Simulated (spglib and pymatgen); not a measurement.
# Na$_{4}$TlAu structure problem

Space group Fmmm (No. 69); a = 5.5374 Å, b = 10.0988 Å, c = 23.7986 Å, α = 90.00°, β = 90.00°, γ = 90.00°

| atom | site | symmetry | x | y | z |
|---|---|---|---|---|---|
| Na | 8i | mm2 | 0.0000 | 0.0000 | 0.2055 |
| Na | 8h | m2m | 0.0000 | 0.3362 | 0.0000 |
| Na | 16m | m.. | 0.0000 | 0.3330 | 0.1377 |
| Tl | 8i | mm2 | 0.0000 | 0.0000 | 0.0663 |
| Au | 8f | 222 | 0.2500 | 0.2500 | 0.2500 |

### Question
Which reflections appear in the electron diffraction pattern down [100]?

### Answer
one of each Friedel pair, out to 0.43 1/Å (kinematic intensities, thin crystal, no double diffraction; above 0.5 % of the strongest):

| hkl | g (1/Å) | d (Å) | I (%) |
|---|---|---|---|
| 002 | 0.084 | 11.899 | 3.3 |
| 004 | 0.168 | 5.950 | 16 |
| 022 | 0.215 | 4.648 | 51 |
| 0 2 -2 | 0.215 | 4.648 | 51 |
| 006 | 0.252 | 3.966 | 41 |
| 024 | 0.260 | 3.850 | 17 |
| 0 2 -4 | 0.260 | 3.850 | 17 |
| 008 | 0.336 | 2.975 | 4.0 |
| 028 | 0.390 | 2.563 | 100 |
| 0 2 -8 | 0.390 | 2.563 | 100 |
| 040 | 0.396 | 2.525 | 60 |
| 042 | 0.405 | 2.470 | 5.4 |
| 0 4 -2 | 0.405 | 2.470 | 5.4 |
| 0 0 10 | 0.420 | 2.380 | 31 |
| 044 | 0.430 | 2.324 | 17 |
| 0 4 -4 | 0.430 | 2.324 | 17 |

Coordinates from mp-31470 of the Materials Project (computed, not measured). (spglib and pymatgen; tolerance 0.01 Å.)
